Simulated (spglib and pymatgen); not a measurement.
**BaCdAsF structure problem**

Space group P4/nmm, origin choice 1 (No. 129); a = b = 4.4832 Å, c = 9.6533 Å, α = β = γ = 90.00°

```tsv
atom	site	symmetry	x	y	z
Ba	2c	4mm	0.5000	0.0000	0.1549
Cd	2b	-4m2	0.5000	0.5000	0.5000
As	2c	4mm	0.0000	0.5000	0.3219
F	2a	-4m2	0.0000	0.0000	0.0000
```

### Question
Treat the ions as point charges Ba +2, Cd +2, As -3, F -1: what are the Madelung potentials and the lattice sum per formula unit?

### Answer
Ewald energy -71.71 eV per BaCdAsF (-6919 kJ/mol). Potentials: Ba (2c) -17.74 V, Cd (2b) -13.39 V, As (2c) 24.70 V, F (2a) 7.06 V (zero of potential: the cell average). This is the point-charge term alone, without repulsion, polarisation or covalency.

The structure is the DFT-relaxed one (GGA, GGA+U or r2SCAN) of Materials Project entry mp-1095151. Worked out with spglib and pymatgen to 0.01 Å.
